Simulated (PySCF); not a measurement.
Gas-phase reaction: InBr₃ + 2 InF₃ = 3 InBr + 6 F

Method: PySCF energies plus ideal-gas RRHO corrections (1 bar). † marks an energy on the PBE0/def2-TZVP geometry and frequencies. CCSD(T) freezes the core. Open shells (unrestricted): F (multiplicity 2); the rest are closed-shell singlets. Spin-orbit splitting is ignored; it lowers the true energy and changes the entropy of F. In: scalar-relativistic def2 core potential, no spin-orbit coupling. Br: all electrons, no relativistic terms. CCSD(T) isn't extrapolated to the basis-set limit.

r2SCAN/def2-TZVP† gives ΔH°(298 K) = 2094 kJ.

### Question
What do CCSD(T)/def2-TZVPP†, BLYP/def2-TZVP†, PBE0/def2-QZVP† give?

### Answer
CCSD(T)/def2-TZVPP†: 2019 kJ; BLYP/def2-TZVP†: 2022 kJ; PBE0/def2-QZVP†: 2027 kJ. For scale, ΔH°(298 K) is 2094 kJ at this level, 2085 kJ at ωB97M-V/def2-TZVP†, and runs from 1279 to 2555 kJ over the 18 levels computed.
